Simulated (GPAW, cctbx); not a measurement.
## By hand: from a DFT structure factor to an extinction distance in Li2Pd

Li2Pd, P6/mmm (no. 191), a = 4.2152 Å, b = 4.2152 Å, c = 2.7848 Å, α = 90.00°, β = 90.00°, γ = 120.00°.

```csv
atom,mult.,x,y,z
Pd1,1,0,0,0
Li1,2,1/3,2/3,1/2
```

The structure was built from the AlB2 structure type, with a starting volume within about 10 % of a database entry's, and then relaxed; it need not be the stable form.

A DFT run (GPAW, PBE, 550 eV, 8×6×6 k-points (along the axes of the calculation cell), Fermi–Dirac width 0.1 eV) gives the static X-ray structure factor of 001 as 34.555 e for the conventional cell; superposed free atoms give 34.874 e. **Problem.** Find the Fourier component V of the crystal potential and the two-beam extinction distance at 120 kV in both cases.

## 1. Geometry

The cell volume is Ω = 42.85 Å³ and d(001) = 2.7848 Å, so g = 1/d = 0.3591 Å⁻¹.

## 2. The nuclei

Electrons feel nuclei as well as electrons, so the nuclear charges are summed with the same phases.

Phase sums Σ exp(2πi h·x), turned so that the total is real and positive: Pd +1.000, Li -2.000. Then F_Z = 46 × (+1.000) + 3 × (-2.000) = 40.00 e. The electron term has the same sign for this reflection.

## 3. Mott–Bethe

Poisson's equation, term by term, gives V = (e/4πε₀)(F_Z − F)/(πΩg²), with e/4πε₀ = 14.3996 V Å.

The prefactor is 14.3996 × 2.7848²/(π × 42.85) = 0.82951 V per electron. Free atoms: (40.00 − 34.874) × 0.82951 = 4.252 V. Crystal: (40.00 − 34.555) × 0.82951 = 4.517 V. F changes by -0.91 % and V by +6.2 %: the same 0.32 e is measured against F_Z − F = 5.1 e in place of F = 34.9 e.

## 4. Extinction distance

In the two-beam case ξ = 1/(λU) with U = 2γm₀eV/h², that is ξ = 150.41 V Å²/(γλV).

At 120 kV, λ = 0.03349 Å and γ = 1.2348. Free atoms: ξ = 855 Å. Crystal: ξ = 805 Å. The thickness fringes go as sin²(πt/ξ), so the two patterns slip by a quarter of a period when t|1/ξ₁ − 1/ξ₀| = 1/4, at t ≈ 344 nm. Thermal motion, absorption and many-beam coupling, left out here, change a real pattern.

## 5. Answer

V(001) is 4.52 V against 4.25 V, and ξ is 805 against 855 Å. Limits: static atoms, two beams.

What the underlying runs cost (Li2Pd), all on 1 thread of Intel Xeon at 2.80GHz (Skylake/Cascade Lake), shared host:

| program | run | level | atoms | k-mesh | cutoff | wall time |
| --- | --- | --- | --- | --- | --- | --- |
| GPAW | relaxation | PBE | 3 | 6×6×5 | 670 eV | 4.6 min |
| GPAW | SCF and density | PBE | 3 | 8×6×6 | 550 eV | 34 s |
| cctbx | structure factors | – | – | – | – | 0.54 s |

Each time is that of one step. Some steps read the files of earlier runs, which need not all be listed here.

[Outputs are excerpts: Python notices, other lines and further rows are left out; steps that failed or that the build refused (PBEsol, TPSS) are not shown.]

[Logs are printed without paths, hosts, clocks, repeated set-up lines and the standing remarks that a program may print on its own settings, such as how far it seeks lower states.]
